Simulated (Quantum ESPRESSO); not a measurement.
## How field gradients follow strain in BeSe (F-43m)

```
CELL_PARAMETERS angstrom
      0.00000     2.58397     2.58397
      2.58397     0.00000     2.58397
      2.58397     2.58397     0.00000
ATOMIC_POSITIONS crystal
  Be 0.00000 0.00000 0.00000
  Se 0.25000 0.25000 0.25000
```
The cell was made here from a computed Materials Project entry: atoms relaxed in the unchanged cell (PBE without dispersion, pw.x of a modified build of Quantum ESPRESSO, symmetry kept). The parent is BeSe in F-43m; whether this form has been observed was not checked. Stability against distortions was not tested.

The last row's change in full: strained by +2 % along the cube axis and by -1 % across it, atoms relaxed (PBE, pw.x of Quantum ESPRESSO); the other rows go along the same path.

Method: field gradients by PBE PAW (JTH datasets; density from pw.x of Quantum ESPRESSO, gradients reconstructed from it by a script), 20 Ha, k-mesh 8×8×8 through Γ. Values are those of the named site's first atom. Cores are frozen. Be, Se had no test against all-electron runs.

Unchanged cell: Vzz Be (a.u.) = 0.000, Vzz Se (a.u.) = 0.000.

### Question
How do these values move along the path (axial strain (%): -2, -1, +1, +2)?

### Answer
```csv
axial strain (%),Vzz Be (a.u.),Vzz Se (a.u.)
-2,0.004,-0.126
-1,0.002,-0.064
0,0.000,0.000
+1,-0.002,0.067
+2,-0.004,0.136
```

As single numbers, gradients under 0.02 a.u. lie near what cutoff and mesh leave (some 0.003 a.u. in our sweeps); these rows share cutoff and mesh counts, so their differences are steadier.
